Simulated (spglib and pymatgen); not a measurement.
Simulated powder pattern, Fe Kα, λ = 1.93735 Å (kinematic, ideal powder, no thermal factors, no anomalous dispersion; the 14 strongest lines at most, above 1 %, up to 2θ = 90°):

```
2θ (°)  I/Imax (%)
------  ----------
20.44           11
29.62          8.9
39.64           32
41.57          6.5
41.98           79
45.00          100
57.30           50
60.55           44
73.24          5.1
73.52           33
78.26         10.0
83.46          3.9
85.39           17
88.18           34
```

**Question.** Which structure gives this pattern?
A) Tm(AlGe)2, P-3m1 (No. 164), a = b = 4.2202 Å, c = 6.5233 Å, α = β = 90.00°, γ = 120.00°
B) Tm(FeGe)2, I4/mmm (No. 139), a = b = 3.8732 Å, c = 10.8469 Å, α = β = γ = 90.00°
C) TmSnGe, Cmcm (No. 63), a = 4.1911 Å, b = 16.2257 Å, c = 4.0297 Å, α = β = γ = 90.00°
D) Tm(MnGe)2, I4/mmm (No. 139), a = b = 4.0405 Å, c = 10.9200 Å, α = β = γ = 90.00°

**Answer.** D, Tm(MnGe)2, I4/mmm (No. 139), a = b = 4.0405 Å, c = 10.9200 Å, α = β = γ = 90.00°

Other candidates: TmSnGe, DFT-relaxed, Materials Project mp-1025129; Tm(FeGe)2, DFT-relaxed, Materials Project mp-4660; Tm(AlGe)2, DFT-relaxed, Materials Project mp-1206602.

Structure: Materials Project mp-3985, relaxed with DFT. Analysis: spglib and pymatgen, 0.01 Å.
